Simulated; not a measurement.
Species: C2H2, net charge 0, singlet state. SMILES: [C]=C
Geometry: optimised at B3LYP-D3(BJ)/def2-TZVP.

Computed values are from the program. Correlated levels leave the core frozen unless marked. Open shells are spin-unrestricted. No spin-orbit coupling. No relativistic terms. CBS marks a two-point X^-3 extrapolation of the correlation energy; Hartree-Fock from the larger set.

```yaml
atomisation energy De: 1498.2 kJ/mol at CCSD(T)/CBS(aug-cc-pVTZ,aug-cc-pVQZ)
vertical electron affinity (to the doublet; negative means unbound): 0.33 eV at CCSD(T)/CBS(def2-TZVPPD,def2-QZVPPD)
total_energy: -77.1494 Eh at CCSD(T)/CBS(aug-cc-pVTZ,aug-cc-pVQZ)
dipole_moment: 2.41 D at CCSD(T)/aug-cc-pVDZ
T1 diagnostic: 0.017 at CCSD/aug-cc-pVQZ
```

The Hartree-Fock reference is unstable (checked in the largest basis), which strains HF and MP2.
